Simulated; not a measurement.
# Pt(100) / 3 layers Rh(100) / Pt(100): resistance against film thickness

Aim: what a thin film of another metal adds to the resistance, first Pt(100) / 3 layers Rh(100) / Pt(100).

Main program and level: unnamed code; plane-wave DFT, PBEsol, PAW files; ballistic transport by layer matching (Landauer), zero bias; PAW set soft_1.

Most raw output is cut from this account.

## Step 1: The starting structure

The cell holds 12 atoms: 9 Pt and 3 Rh. Cell: a = 2.773 Å, b = 2.773 Å, c = 23.013 Å, α = 90.0°, β = 90.0°, γ = 90.0°. It derives from Pt and Rh. Regions: lead, 9 atoms (9 Pt); films, 3 atoms (3 Rh). The structure is stacked along c, and the current runs across the ab planes.

As a file:

```cif
data_structure
_symmetry_space_group_name_H-M 'P 1'
_symmetry_Int_Tables_number 1
_cell_length_a 2.7731
_cell_length_b 2.7731
_cell_length_c 23.0127
_cell_angle_alpha 90.000
_cell_angle_beta 90.000
_cell_angle_gamma 90.000
_cell_volume 176.97
loop_
_atom_site_label
_atom_site_type_symbol
_atom_site_fract_x
_atom_site_fract_y
_atom_site_fract_z
_atom_site_occupancy
Pt1 Pt 0.00000 0.00000 0.04260 1
Pt2 Pt 0.50000 0.50000 0.12781 1
Pt3 Pt 0.00000 0.00000 0.21302 1
Pt4 Pt 0.50000 0.50000 0.29823 1
Rh5 Rh 0.00000 0.00000 0.37969 1
Rh6 Rh 0.50000 0.50000 0.45740 1
Rh7 Rh 0.00000 0.00000 0.53510 1
Pt8 Pt 0.50000 0.50000 0.61656 1
Pt9 Pt 0.00000 0.00000 0.70177 1
Pt10 Pt 0.50000 0.50000 0.78698 1
Pt11 Pt 0.00000 0.00000 0.87219 1
Pt12 Pt 0.50000 0.50000 0.95740 1
```

## Step 2: With 3 layers

The film is laid into the lead at the lead's in-plane lattice, and the cell closes on the lead's own image. The mesh across the current, 26×26, is finer than the density's, because channels open and close sharply across the zone. Energies from -1 to 1 eV in steps of 0.036 eV cover the slope of the Fermi function at 300 K, so the program can form a conductance.

input.yaml

```yaml
crystal:
  lattice:
    - [2.7731313745, 0.0, 0.0]
    - [0.0, 2.7731313745, 0.0]
    - [0.0, 0.0, 23.0126538584]
  atoms:
    - { symbol: Pt, position: [0.0, 0.0, 0.0426048211] }
    - { symbol: Pt, position: [0.5, 0.5, 0.1278144632] }
    - { symbol: Pt, position: [0.0, 0.0, 0.2130241054] }
    - { symbol: Pt, position: [0.5, 0.5, 0.2982337475] }
    - { symbol: Rh, position: [0.0, 0.0, 0.379690772] }
    - { symbol: Rh, position: [0.5, 0.5, 0.4573951789] }
    - { symbol: Rh, position: [0.0, 0.0, 0.5350995858] }
    - { symbol: Pt, position: [0.5, 0.5, 0.6165566104] }
    - { symbol: Pt, position: [0.0, 0.0, 0.7017662525] }
    - { symbol: Pt, position: [0.5, 0.5, 0.7869758946] }
    - { symbol: Pt, position: [0.0, 0.0, 0.8721855368] }
    - { symbol: Pt, position: [0.5, 0.5, 0.9573951789] }
kpoints:
  mp_grid: { grid: [13, 13, 2] }
hamiltonian:
  xc: pbesol
  pseudopotentials: { kind: paw, paw: { folder: soft_1 }, xc_functional: pbe }
scf:
  occupations: { method: fermi_dirac, width: 0.1 }
output:
  transmission: { leads: [[0, 1]], kmesh: [26, 26], e_range: [-1.0, 1.0], de: 0.036 }
  write_potential: true
  write_density: true
  volumetric_format: npy
  elf: true
```

On the command line:

```sh
$ dft run input.yaml --threads 4 --pin off --max-ram 8192MiB --backend cpu --events-out ev --progress --plain --runs-dir out
```

The job ended after 3.4 min (4 threads of Arm Neoverse V1, shared host; peak memory 1.2 GiB).

This step gave:

- free energy: -130485.1106 eV
- energy at zero smearing: -130484.7919 eV
- Fermi energy: 23.01 eV
- cell area: 7.690 Å²
- step of the lead's potential: 6.5 meV
- ballistic conductance of the lead: 2.19e15 S/m²
- estimated errors of the lead's conductance: 0, 5, 2 % (band edges, k-mesh, distance from neutral)
- lead conductance per cell: 2.171 G₀
- conductance of the junction: 1.53e15 S/m²
- junction conductance per cell: 1.521 G₀
- estimated errors of the junction's conductance: 0.3, 0.4, 5.1, 4.4, 2 % (energy step, band edges, k-mesh, leads' steps, distance from neutral)
- area resistance that the stack adds (contact term taken off, spin by spin): 0.1955 fΩ m²

Per spin. Transmission, zone mean against energy, zero at the Fermi level:

| energy (eV) | transmission, zone mean |
| --- | --- |
| -1.000 | 1.38 |
| -0.928 | 1.41 |
| -0.856 | 1.41 |
| -0.784 | 1.34 |
| -0.712 | 1.35 |
| -0.676 | 1.38 |
| -0.604 | 1.43 |
| -0.532 | 1.52 |
| -0.460 | 1.58 |
| -0.388 | 1.65 |
| -0.316 | 1.70 |
| -0.244 | 1.74 |
| -0.172 | 1.75 |
| -0.100 | 1.70 |
| -0.028 | 1.62 |
| 0.008 | 1.51 |
| 0.080 | 1.26 |
| 0.152 | 1.10 |
| 0.224 | 0.934 |
| 0.296 | 0.882 |
| 0.368 | 0.809 |
| 0.440 | 0.729 |
| 0.512 | 0.717 |
| 0.584 | 0.740 |
| 0.656 | 0.759 |
| 0.692 | 0.763 |
| 0.764 | 0.772 |
| 0.836 | 0.776 |
| 0.908 | 0.777 |
| 0.980 | 0.775 |

Per spin. Open channels, zone mean, lead against energy, zero at the Fermi level:

| energy (eV) | open channels, zone mean, lead |
| --- | --- |
| -1.000 | 1.95 |
| -0.892 | 1.96 |
| -0.820 | 2.01 |
| -0.712 | 1.92 |
| -0.640 | 1.99 |
| -0.532 | 2.11 |
| -0.424 | 2.24 |
| -0.352 | 2.36 |
| -0.244 | 2.41 |
| -0.136 | 2.38 |
| -0.064 | 2.39 |
| 0.008 | 2.15 |
| 0.044 | 2.00 |
| 0.116 | 1.63 |
| 0.224 | 1.30 |
| 0.332 | 1.13 |
| 0.404 | 1.03 |
| 0.512 | 0.854 |
| 0.620 | 0.901 |
| 0.692 | 0.889 |
| 0.800 | 0.859 |
| 0.872 | 0.859 |
| 0.980 | 0.859 |

Transmission over k1 and k2. At 0.0080 eV from the Fermi level.

Values, 12 rows by 16 columns, each cell a mean:
```
0.68 0.46 0.82 1.45 1.45 1.00 0.59 0.80 1.70 0.59 0.70 1.22 1.53 1.27 0.59 0.43
0.39 1.05 1.63 1.90 1.77 1.59 1.33 1.55 2.08 1.42 1.36 1.71 1.84 1.91 1.36 0.82
1.59 1.50 1.85 1.85 1.86 1.90 1.50 1.71 2.18 1.44 1.72 1.89 1.85 1.83 1.77 1.49
1.88 0.93 1.59 1.85 1.90 1.89 1.95 1.97 2.02 1.95 1.93 1.89 1.90 1.70 1.39 1.20
1.45 0.50 1.39 1.20 1.79 1.94 1.88 1.81 1.66 1.82 1.91 1.95 1.56 1.05 1.29 0.56
0.78 1.75 1.96 1.99 2.11 1.98 1.81 1.70 2.22 1.54 1.97 2.02 2.12 1.82 2.12 1.30
0.93 0.91 1.52 1.42 1.85 1.96 1.86 1.69 1.63 1.70 1.94 1.97 1.68 1.29 1.56 0.56
1.70 0.63 1.42 1.57 1.90 1.92 1.91 1.95 1.98 1.93 1.91 1.93 1.84 1.31 1.29 0.83
1.86 1.26 1.74 1.87 1.86 1.91 1.86 1.91 2.12 1.82 1.92 1.88 1.86 1.82 1.56 1.44
1.09 1.44 1.92 1.85 1.83 1.73 1.17 1.47 2.04 1.19 1.37 1.83 1.83 1.86 1.82 1.30
0.08 0.75 1.26 1.76 1.51 1.12 1.00 1.52 2.22 1.21 0.99 1.27 1.66 1.70 0.97 0.47
1.49 0.36 0.34 1.33 1.76 1.70 1.29 0.73 0.95 0.96 1.45 1.79 1.67 0.94 0.16 0.79
```
Columns: k1 (b1) from -0.5 to 0.462; rows upwards: k2 (b2) from -0.5 to 0.462.

Open channels over k1 and k2. At 0.0080 eV from the Fermi level.

Ten even steps from '_' (0.00) to '@' (4.00):
```
++::::__####@@@@@@@@++++++@@++++++@@@@@@@@####__::::
__::::########++++______++@@++______++++########::::
____##++++++++##++++++++++@@++++++++++##++++++++##__
++####++++++++++++::::::######::::::++++++++++++####
@@####++++++++++++++::::######::::++++++++++++++####
@@@@##++++++++++++++++::######::++++++++++++++++##@@
@@@@++##++++++++++++++++######++++++++++++++++##++@@
@@@@++++++++++++++++++++++++++++++++++++++++++++++@@
@@@@__++::++++++++++++++++++++++++++++++++++::++__@@
@@++__++::::++++++++++++++++++++++++++++++::::++__++
++++__++::::::++++++++++++++++++++++++++::::::++__++
++++++++########++++++++++##++++++++++########++++++
++@@@@@@########++++++++##@@##++++++++########@@@@@@
++++++++########++++++++++##++++++++++########++++++
++++__++::::::++++++++++++++++++++++++++::::::++__++
@@++__++::::++++++++++++++++++++++++++++++::::++__++
@@@@__++::++++++++++++++++++++++++++++++++++::++__@@
@@@@++++++++++++++++++++++++++++++++++++++++++++++@@
@@@@++##++++++++++++++++######++++++++++++++++##++@@
@@@@##++++++++++++++++::######::++++++++++++++++##@@
@@####++++++++++++++::::######::::++++++++++++++####
++####++++++++++++::::::######::::::++++++++++++####
____##++++++++##++++++++++@@++++++++++##++++++++##__
__::::########++++______++@@++______++++########::::
++::::__####@@@@@@@@++++++@@++++++@@@@@@@@####__::::
@@++____++@@@@@@@@@@@@++++++++++@@@@@@@@@@@@++____++
```
Columns: k1 (b1) from -0.5 to 0.462; rows upwards: k2 (b2) from -0.5 to 0.462.

Electrostatic potential energy in the ca plane at fractional y = 0.000, with atoms of Pt and Rh within 0.2 Å of it. With pseudopotentials it is smooth inside the atoms' cores, unlike the true potential.

Ten even steps from '0' (-51 eV) to '9' (26 eV), each cell a mean:
```
72002799999610027999994101499998400159999972
85225899999842358999997424799999732479999985
98778999999987789999999878999999987899999998
99999999999999999999999999999999999999999999
99889999999998899999999989999999998999999999
96446999999864579999998646899999854689999997
73113799999721138999995202599999510269999973
61001699999510027999984000489998400048999961
```
Columns run along c (16.0 Å, from fractional 0.00 to 0.70 of the cell; values clipped at the 3rd and 97th percentile), rows up along a (2.8 Å). Atoms in or near the plane, at fractional coordinates: Pt at (0.04, 0.00), Pt at (0.21, 0.00), Rh at (0.38, 0.00), Rh at (0.54, 0.00).

Valence density in the ca plane at fractional y = 0.000, with atoms of Pt and Rh within 0.2 Å of it. It is the smooth field of the valence electrons, not physical close to the nuclei.

Values in e/Å³, 5 rows by 16 columns, each cell a mean:
```
 4  5  0  0  4  5  0  0  6  4  0  1  8  1  0  2
 1  1  0  0  1  1  0  0  1  1  0  0  1  0  0  0
 0  0  0  0  0  0  0  0  0  0  0  0  0  0  0  0
 2  2  0  0  2  2  0  0  2  1  0  0  3  1  0  1
 5  7  0  0  6  6  0  0  7  5  0  1 10  2  0  2
```
Columns run along c (16.0 Å, from fractional 0.00 to 0.70 of the cell), rows up along a (2.8 Å). Atoms in or near the plane, at fractional coordinates: Pt at (0.04, 0.00), Pt at (0.21, 0.00), Rh at (0.38, 0.00), Rh at (0.54, 0.00).

ELF in the ca plane at fractional y = 0.000, with atoms of Pt and Rh within 0.2 Å of it. It is the smooth field of the valence electrons, not physical close to the nuclei.

Ten even steps from '0' (0.13) to '9' (0.75), each cell a mean:
```
46776410001467763100015898511112589851000136
24664211111246542111112575211111257521111124
12332111111123321112211222122122122111221112
11221112221122221122221111222222211112222112
11221112221112211122221111122222111112222111
23553211111235431111111353111111145311111123
35665310001366653100014787411111478741000135
47777410001577774100016999621012699961000147
```
Columns run along c (16.0 Å, from fractional 0.00 to 0.70 of the cell), rows up along a (2.8 Å). Atoms in or near the plane, at fractional coordinates: Pt at (0.04, 0.00), Pt at (0.21, 0.00), Rh at (0.38, 0.00), Rh at (0.54, 0.00).

The lead's potential steps by 6.5 meV from period to period, small in itself. The program estimates the junction's conductance to 5.1 % from the k-mesh, 2 % from the leads' distance from neutral and 4.4 % from their steps.

By hand: 1/G − 1/G_lead = 1/1.532 − 1/2.187 = 0.196 fΩ m² with G in 10¹⁵ S/m².

## Step 3: With 5 layers, k-mesh 13×13×1, film layers 5

The stack now holds 5 film layers; the k-mesh follows the cell, and the energies span -0.27 to 0.27 eV.

System of this step: Pt(100) / 5 layers Rh(100) / Pt(100). The cell holds 14 atoms: 9 Pt and 5 Rh. Cell: a = 2.773 Å, b = 2.773 Å, c = 26.589 Å, α = 90.0°, β = 90.0°, γ = 90.0°. It derives from Pt and Rh. Regions: lead, 9 atoms (9 Pt); films, 5 atoms (5 Rh). The structure is stacked along c, and the current runs across the ab planes.

input.yaml

```yaml
crystal:
  lattice:
    - [2.7731313745, 0.0, 0.0]
    - [0.0, 2.7731313745, 0.0]
    - [0.0, 0.0, 26.5890230974]
  atoms:
    - { symbol: Pt, position: [0.0, 0.0, 0.0368742393] }
    - { symbol: Pt, position: [0.5, 0.5, 0.1106227178] }
    - { symbol: Pt, position: [0.0, 0.0, 0.1843711964] }
    - { symbol: Pt, position: [0.5, 0.5, 0.258119675] }
    - { symbol: Rh, position: [0.0, 0.0, 0.3286202836] }
    - { symbol: Rh, position: [0.5, 0.5, 0.3958730221] }
    - { symbol: Rh, position: [0.0, 0.0, 0.4631257607] }
    - { symbol: Rh, position: [0.5, 0.5, 0.5303784993] }
    - { symbol: Rh, position: [0.0, 0.0, 0.5976312379] }
    - { symbol: Pt, position: [0.5, 0.5, 0.6681318465] }
    - { symbol: Pt, position: [0.0, 0.0, 0.741880325] }
    - { symbol: Pt, position: [0.5, 0.5, 0.8156288036] }
    - { symbol: Pt, position: [0.0, 0.0, 0.8893772822] }
    - { symbol: Pt, position: [0.5, 0.5, 0.9631257607] }
kpoints:
  mp_grid: { grid: [13, 13, 1] }
hamiltonian:
  xc: pbesol
  pseudopotentials: { kind: paw, paw: { folder: soft_1 }, xc_functional: pbe }
scf:
  occupations: { method: fermi_dirac, width: 0.1 }
output:
  transmission:
    leads: [[0, 1]]
    kmesh: [26, 26]
    e_range: [-0.27, 0.27]
    de: 0.036
  write_potential: true
  write_density: true
  volumetric_format: npy
```

Elapsed: 2 min, on 4 threads; peak memory 1.2 GiB.

This step gave:

| Item | Value |
| --- | --- |
| free energy | -143162.6407 eV |
| energy at zero smearing | -143162.2822 eV |
| Fermi energy | 22.91 eV |
| step of the lead's potential | 8 meV |
| estimated errors of the lead's conductance | 0, 5, 1.9 % (band edges, k-mesh, distance from neutral) |
| conductance of the junction | 1.37e15 S/m² |
| junction conductance per cell | 1.359 G₀ |
| estimated errors of the junction's conductance | 0.3, 0.1, 5, 5.5, 1.6 % (energy step, band edges, k-mesh, leads' steps, distance from neutral) |
| area resistance that the stack adds (contact term taken off, spin by spin) | 0.2732 fΩ m² |

Per spin. The transmission, zone mean by energy, zero at the Fermi level:

| energy (eV) | transmission, zone mean |
| --- | --- |
| -0.270 | 1.52 |
| -0.234 | 1.55 |
| -0.198 | 1.55 |
| -0.162 | 1.52 |
| -0.126 | 1.46 |
| -0.090 | 1.46 |
| -0.054 | 1.47 |
| -0.018 | 1.42 |
| 0.018 | 1.33 |
| 0.054 | 1.23 |
| 0.090 | 1.11 |
| 0.126 | 1.06 |
| 0.162 | 1.03 |
| 0.198 | 0.981 |
| 0.234 | 0.945 |
| 0.270 | 0.930 |

The conductance of the junction is 1.4e15 S/m², 11 % under the 1.5e15 S/m² of the last finished run.

## Step 4: With 6 layers, k-mesh 13×13×1, film layers 6

The stack now holds 6 film layers; the k-mesh follows the cell, and the energies span -0.27 to 0.27 eV.

System of this step: Pt(100) / 6 layers Rh(100) / Pt(100). The cell holds 14 atoms: 8 Pt and 6 Rh. Cell: a = 2.773 Å, b = 2.773 Å, c = 26.416 Å, α = 90.0°, β = 90.0°, γ = 90.0°. It derives from Pt and Rh. Regions: lead, 8 atoms (8 Pt); films, 6 atoms (6 Rh). The structure is stacked along c, and the current runs across the ab planes.

input.yaml, the sections that differ from step 3:

```yaml
crystal:
  lattice:
    - [2.7731313745, 0.0, 0.0]
    - [0.0, 2.7731313745, 0.0]
    - [0.0, 0.0, 26.4163077169]
  atoms:
    - { symbol: Pt, position: [0.0, 0.0, 0.0371153308] }
    - { symbol: Pt, position: [0.5, 0.5, 0.1113459925] }
    - { symbol: Pt, position: [0.0, 0.0, 0.1855766541] }
    - { symbol: Pt, position: [0.5, 0.5, 0.2598073158] }
    - { symbol: Rh, position: [0.0, 0.0, 0.3307688721] }
    - { symbol: Rh, position: [0.5, 0.5, 0.3984613233] }
    - { symbol: Rh, position: [0.0, 0.0, 0.4661537744] }
    - { symbol: Rh, position: [0.5, 0.5, 0.5338462256] }
    - { symbol: Rh, position: [0.0, 0.0, 0.6015386767] }
    - { symbol: Rh, position: [0.5, 0.5, 0.6692311279] }
    - { symbol: Pt, position: [0.0, 0.0, 0.7401926842] }
    - { symbol: Pt, position: [0.5, 0.5, 0.8144233459] }
    - { symbol: Pt, position: [0.0, 0.0, 0.8886540075] }
    - { symbol: Pt, position: [0.5, 0.5, 0.9628846692] }
# kpoints, hamiltonian, scf, output: as in step 3
```

It took 2 min on 4 threads; peak memory 1.2 GiB.

Numbers from this step:

```
free energy                                                                : -137115.9772 eV
energy at zero smearing                                                    : -137115.6223 eV
Fermi energy                                                               : 22.84 eV
step of the lead's potential                                               : 8.1 meV
ballistic conductance of the lead                                          : 2.20e15 S/m²
estimated errors of the lead's conductance                                 : 0, 5, 1.2 % (band edges, k-mesh, distance from neutral)
lead conductance per cell                                                  : 2.188 G₀
conductance of the junction                                                : 1.36e15 S/m²
junction conductance per cell                                              : 1.350 G₀
estimated errors of the junction's conductance                             : 0.1, 0.2, 4.7, 8.3, 1.1 % (energy step, band edges, k-mesh, leads' steps, distance from neutral)
area resistance that the stack adds (contact term taken off, spin by spin) : 0.2815 fΩ m²
```

Per spin. Table of transmission, zone mean by energy, zero at the Fermi level:

| energy (eV) | transmission, zone mean |
| --- | --- |
| -0.270 | 1.54 |
| -0.234 | 1.57 |
| -0.198 | 1.55 |
| -0.162 | 1.54 |
| -0.126 | 1.48 |
| -0.090 | 1.48 |
| -0.054 | 1.47 |
| -0.018 | 1.40 |
| 0.018 | 1.31 |
| 0.054 | 1.24 |
| 0.090 | 1.10 |
| 0.126 | 1.06 |
| 0.162 | 0.989 |
| 0.198 | 0.943 |
| 0.234 | 0.907 |
| 0.270 | 0.874 |

The conductance of the junction is 1.4e15 S/m², 0.66 % under the 1.4e15 S/m² of the last finished run, within the error estimates, leads' steps apart, of 5 and 4.7 %.

## Step 5: With 8 layers, k-mesh 13×13×1, film layers 8

The stack now holds 8 film layers; the k-mesh follows the cell, and the energies span -0.27 to 0.27 eV.

System of this step: Pt(100) / 8 layers Rh(100) / Pt(100). The cell holds 16 atoms: 8 Pt and 8 Rh. Its edges and angles: a = 2.773 Å, b = 2.773 Å, c = 29.993 Å, α = 90.0°, β = 90.0°, γ = 90.0°. It derives from Pt and Rh. Regions: lead, 8 atoms (8 Pt); films, 8 atoms (8 Rh). The structure is stacked along c, and the current runs across the ab planes.

input.yaml, the sections that differ from step 4:

```yaml
crystal:
  lattice:
    - [2.7731313745, 0.0, 0.0]
    - [0.0, 2.7731313745, 0.0]
    - [0.0, 0.0, 29.9926769559]
  atoms:
    - { symbol: Pt, position: [0.0, 0.0, 0.0326896463] }
    - { symbol: Pt, position: [0.5, 0.5, 0.0980689388] }
    - { symbol: Pt, position: [0.0, 0.0, 0.1634482313] }
    - { symbol: Pt, position: [0.5, 0.5, 0.2288275238] }
    - { symbol: Rh, position: [0.0, 0.0, 0.2913275238] }
    - { symbol: Rh, position: [0.5, 0.5, 0.3509482313] }
    - { symbol: Rh, position: [0.0, 0.0, 0.4105689388] }
    - { symbol: Rh, position: [0.5, 0.5, 0.4701896463] }
    - { symbol: Rh, position: [0.0, 0.0, 0.5298103537] }
    - { symbol: Rh, position: [0.5, 0.5, 0.5894310612] }
    - { symbol: Rh, position: [0.0, 0.0, 0.6490517687] }
    - { symbol: Rh, position: [0.5, 0.5, 0.7086724762] }
    - { symbol: Pt, position: [0.0, 0.0, 0.7711724762] }
    - { symbol: Pt, position: [0.5, 0.5, 0.8365517687] }
    - { symbol: Pt, position: [0.0, 0.0, 0.9019310612] }
    - { symbol: Pt, position: [0.5, 0.5, 0.9673103537] }
# kpoints, hamiltonian, scf, output: as in step 4
```

It took 2.4 min on 4 threads; peak memory 1.4 GiB; 8.3 min of CPU time.

This step gave:

| Item | Value |
| --- | --- |
| free energy | -149793.4674 eV |
| energy at zero smearing | -149793.0594 eV |
| Fermi energy | 22.77 eV |
| step of the lead's potential | 8 meV |
| lead conductance per cell | 2.187 G₀ |
| junction conductance per cell | 1.347 G₀ |
| estimated errors of the junction's conductance | 0.7, 0.1, 5, 6.3, 1 % (energy step, band edges, k-mesh, leads' steps, distance from neutral) |
| area resistance that the stack adds (contact term taken off, spin by spin) | 0.2831 fΩ m² |

Per spin. The transmission, zone mean by energy, zero at the Fermi level:

| energy (eV) | transmission, zone mean |
| --- | --- |
| -0.270 | 1.46 |
| -0.234 | 1.46 |
| -0.198 | 1.44 |
| -0.162 | 1.43 |
| -0.126 | 1.38 |
| -0.090 | 1.45 |
| -0.054 | 1.45 |
| -0.018 | 1.40 |
| 0.018 | 1.33 |
| 0.054 | 1.22 |
| 0.090 | 1.11 |
| 0.126 | 1.08 |
| 0.162 | 1.03 |
| 0.198 | 1.00 |
| 0.234 | 0.954 |
| 0.270 | 0.925 |

The conductance of the junction is 1.4e15 S/m², 0.24 % under the 1.4e15 S/m² of the last finished run, within the error estimates, leads' steps apart, of 4.7 and 5 %.

(Part 1 of 2 ends here.)

[Logs are printed without paths, hosts, clocks, repeated set-up lines and the standing remarks that a program may print on its own settings, such as how far it seeks lower states.]

[Hosts, paths, dates, database ids (printed as entryN), source tags and the programs' standing remarks are cut or masked in the printed files.]
